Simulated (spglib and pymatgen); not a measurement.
CeP: one structure

Given:

```
CeP
1.0
    0.00000     2.96239     2.96239
    2.96239     0.00000     2.96239
    2.96239     2.96239     0.00000
Ce P
1 1
Cartesian
  0.00000   0.00000   0.00000
  2.96239   2.96239   2.96239
```

**Question.** Reduce this cell to its standard setting and name the space group.

**Answer.** Cubic, point group m-3m, Pearson symbol cF8, rock salt structure; the primitive cell holds 2 atoms. Sites, in one of the equivalent choices of origin:

Space group Fm-3m (No. 225); a = 5.925 Å, b = 5.925 Å, c = 5.925 Å, α = 90.00°, β = 90.00°, γ = 90.00°

```json
[
 {"atom": "Ce", "site": "4a", "symmetry": "m-3m", "x": "0.0000", "y": "0.0000", "z": "0.0000"},
 {"atom": "P", "site": "4b", "symmetry": "m-3m", "x": "0.5000", "y": "0.5000", "z": "0.5000"}
]
```

Structure: Materials Project mp-2154, relaxed with DFT. By spglib and pymatgen, symprec 0.01 Å.
